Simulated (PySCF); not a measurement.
Gas-phase reaction: 2 SnF3 + SnH4 = 2 SnHF3 + SnH2

Method: PySCF energies plus ideal-gas RRHO corrections (1 bar). † marks an energy on the PBE0/def2-TZVP geometry and frequencies. MP2 and CCSD(T) freeze the core. Open shells (unrestricted): SnF3 (multiplicity 2); the rest are closed-shell singlets. Sn: scalar-relativistic def2 core potential, no spin-orbit coupling. SnF3, SnHF3, SnH2: computed as isolated molecules; such fragments, hydroxides, amides, oligomers or adducts are transient or little studied in the gas. MP2 isn't extrapolated to the basis-set limit. CCSD(T) isn't extrapolated to the basis-set limit.

| level | ΔH°(298 K), kJ |
|---|---|
| CCSD(T)/def2-SVP† | -103 |
| HF/def2-TZVP† | -66 |
| MP2/def2-SVP† | -91 |
| PBE/def2-TZVP† | -55 |
| PBE0/def2-QZVP† | … |
| ωB97M-V/def2-TZVP† | … |
| ωB97X-V/def2-TZVP† | … |

Question: Some entries are withheld; supply them.

Answer: 
- PBE0/def2-QZVP†, ΔH°(298 K), kJ: -72
- ωB97M-V/def2-TZVP†, ΔH°(298 K), kJ: -86
- ωB97X-V/def2-TZVP†, ΔH°(298 K), kJ: -90
